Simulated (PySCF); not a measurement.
Gas-phase reaction: 3 BCl2NH2 + NH3 + 3 Cl = 3 BCl3.NH3 + N

Energies from PySCF, thermal terms from the rigid-rotor harmonic-oscillator model, ideal gas at 1 bar. † marks an energy on the PBE0/def2-TZVP geometry and frequencies; other levels use their own. CCSD(T) freezes the core. 6-31G* has spherical d functions here. Open shells (unrestricted): Cl (multiplicity 2), N (multiplicity 4); the rest are closed-shell singlets. Spin-orbit splitting is ignored; it lowers the true energy and changes the entropy of Cl. B3LYP is the form with VWN-RPA correlation. Adducts (BCl3.NH3) have no counterpoise correction, and HF, PBE, BLYP, B3LYP and PBE0 lack dispersion. BCl2NH2, BCl3.NH3: computed as isolated molecules; such fragments, hydroxides, amides, oligomers or adducts are transient or little studied in the gas. CCSD(T) isn't extrapolated to the basis-set limit.

```json
[
 {"level": "B3LYP/6-31G*", "ΔH°(298 K), kJ": "-206"},
 {"level": "B3LYP/def2-TZVP†", "ΔH°(298 K), kJ": "___"},
 {"level": "CCSD(T)/def2-SVP†", "ΔH°(298 K), kJ": "-272"},
 {"level": "HF/6-31G*", "ΔH°(298 K), kJ": "___"},
 {"level": "M06-2X/def2-TZVP†", "ΔH°(298 K), kJ": "___"},
 {"level": "PBE0/def2-QZVP†", "ΔH°(298 K), kJ": "-243"},
 {"level": "ωB97X-V/def2-TZVP†", "ΔH°(298 K), kJ": "-265"}
]
```

Question: Some entries are withheld; supply them.

Answer: 
- B3LYP/def2-TZVP†, ΔH°(298 K), kJ: -148
- HF/6-31G*, ΔH°(298 K), kJ: -219
- M06-2X/def2-TZVP†, ΔH°(298 K), kJ: -274
